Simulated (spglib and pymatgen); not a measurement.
# Ho6Bi2Rh: one structure

Space group P-62m (No. 189); a = b = 8.3371 Å, c = 4.1226 Å, α = β = 90.00°, γ = 120.00°

| atom | site | symmetry | x | y | z |
|---|---|---|---|---|---|
| Ho | 3g | m2m | 0.3949 | 0.3949 | 0.5000 |
| Ho | 3f | m2m | 0.0000 | 0.2371 | 0.0000 |
| Bi | 2c | -6.. | 0.3333 | 0.6667 | 0.0000 |
| Rh | 1b | -62m | 0.0000 | 0.0000 | 0.5000 |

**Question.** List the spots of the zero-order Laue zone for the beam along [011].

**Answer.** one of each Friedel pair, out to 0.68 1/Å (kinematic intensities, thin crystal, no double diffraction; above 0.5 % of the strongest):

| hkl | g (1/Å) | d (Å) | I (%) |
|---|---|---|---|
| 100 | 0.139 | 7.220 | 1.0 |
| 2 -1 1 | 0.341 | 2.931 | 93 |
| 1 1 -1 | 0.341 | 2.931 | 93 |
| 300 | 0.416 | 2.407 | 100 |
| 3 -1 1 | 0.439 | 2.276 | 30 |
| 2 1 -1 | 0.439 | 2.276 | 30 |
| 1 -2 2 | 0.541 | 1.848 | 2.3 |
| 400 | 0.554 | 1.805 | 6.8 |
| 4 -1 1 | 0.555 | 1.801 | 12 |
| 3 1 -1 | 0.555 | 1.801 | 12 |
| 3 -2 2 | 0.608 | 1.645 | 26 |
| 1 2 -2 | 0.608 | 1.645 | 26 |
| 5 -1 1 | 0.679 | 1.472 | 19 |
| 4 1 -1 | 0.679 | 1.472 | 19 |
| 4 -2 2 | 0.682 | 1.466 | 10 |
| 2 2 -2 | 0.682 | 1.466 | 10 |

The structure is the DFT-relaxed one (GGA, GGA+U or r2SCAN) of Materials Project entry mp-975589. (spglib and pymatgen; tolerance 0.01 Å.)
